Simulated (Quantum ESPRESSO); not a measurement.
K$_{2}$AlTlF$_{6}$, space group Fm-3m (No. 225):

```
CELL_PARAMETERS angstrom
      0.00000     4.47618     4.47618
      4.47618     0.00000     4.47618
      4.47618     4.47618     0.00000
ATOMIC_POSITIONS crystal
  K  0.75000 0.75000 0.75000
  K  0.25000 0.25000 0.25000
  Al 0.00000 0.00000 0.00000
  Tl 0.50000 0.50000 0.50000
  F  0.79485 0.20515 0.20515
  F  0.20515 0.79485 0.79485
  F  0.20515 0.79485 0.20515
  F  0.79485 0.20515 0.79485
  F  0.20515 0.20515 0.79485
  F  0.79485 0.79485 0.20515
```
Geometry: a computed entry of the Materials Project; it was not checked against measured cells. It is K2AlTlF6 in Fm-3m; whether this form has been observed was not checked. Stability against distortions was not tested.

| site | Wyckoff letter | site symmetry |
|---|---|---|
| K | c | -43m |
| Al | a | m-3m |
| Tl | b | m-3m |
| F | e | 4mm |

Cores are frozen. Against all-electron runs on small test molecules, this scheme's |Vzz| missed by −6 to +4 % (−29 % in KF) on F.

Q: Where does symmetry force the field gradient to vanish or to be axial, and what does the PAW reconstruction of the field gradient on a scalar-relativistic PBE ground state (a modified build of Quantum ESPRESSO, JTH datasets) give?

A: 
```json
[
 {"site": "K", "by symmetry": "vanishes (cubic site)", "Vzz (a.u.)": "0", "η_Q": "–"},
 {"site": "Al", "by symmetry": "vanishes (cubic site)", "Vzz (a.u.)": "0", "η_Q": "–"},
 {"site": "Tl", "by symmetry": "vanishes (cubic site)", "Vzz (a.u.)": "0", "η_Q": "–"},
 {"site": "F", "by symmetry": "axial, η = 0 (an axis of order 3 or more)", "Vzz (a.u.)": "0.666", "η_Q": "0.00"}
]
```
